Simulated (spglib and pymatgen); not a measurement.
Space group Cmcm (No. 63); a = 4.120 Å, b = 9.841 Å, c = 6.586 Å, α = 90.00°, β = 90.00°, γ = 90.00°

| atom | site | symmetry | x | y | z |
|---|---|---|---|---|---|
| Lu | 4c | m2m | 0.0000 | 0.5751 | 0.2500 |
| Ga | 8f | m.. | 0.0000 | 0.1393 | 0.5526 |
| Ni | 4c | m2m | 0.0000 | 0.2921 | 0.2500 |

Task: List all atoms of the conventional cell.

Result: 16 atoms, in fractional coordinates:

```json
[
 {"atom": "Lu", "x": "0.0000", "y": "0.4249", "z": "0.7500"},
 {"atom": "Lu", "x": "0.0000", "y": "0.5751", "z": "0.2500"},
 {"atom": "Lu", "x": "0.5000", "y": "0.0751", "z": "0.2500"},
 {"atom": "Lu", "x": "0.5000", "y": "0.9249", "z": "0.7500"},
 {"atom": "Ga", "x": "0.0000", "y": "0.1393", "z": "0.5526"},
 {"atom": "Ga", "x": "0.0000", "y": "0.1393", "z": "0.9474"},
 {"atom": "Ga", "x": "0.0000", "y": "0.8607", "z": "0.0526"},
 {"atom": "Ga", "x": "0.0000", "y": "0.8607", "z": "0.4474"},
 {"atom": "Ga", "x": "0.5000", "y": "0.3607", "z": "0.0526"},
 {"atom": "Ga", "x": "0.5000", "y": "0.3607", "z": "0.4474"},
 {"atom": "Ga", "x": "0.5000", "y": "0.6393", "z": "0.5526"},
 {"atom": "Ga", "x": "0.5000", "y": "0.6393", "z": "0.9474"},
 {"atom": "Ni", "x": "0.0000", "y": "0.2921", "z": "0.2500"},
 {"atom": "Ni", "x": "0.0000", "y": "0.7079", "z": "0.7500"},
 {"atom": "Ni", "x": "0.5000", "y": "0.2079", "z": "0.7500"},
 {"atom": "Ni", "x": "0.5000", "y": "0.7921", "z": "0.2500"}
]
```

Coordinates from mp-1025552 of the Materials Project (computed, not measured). Analysis: spglib and pymatgen, 0.01 Å.
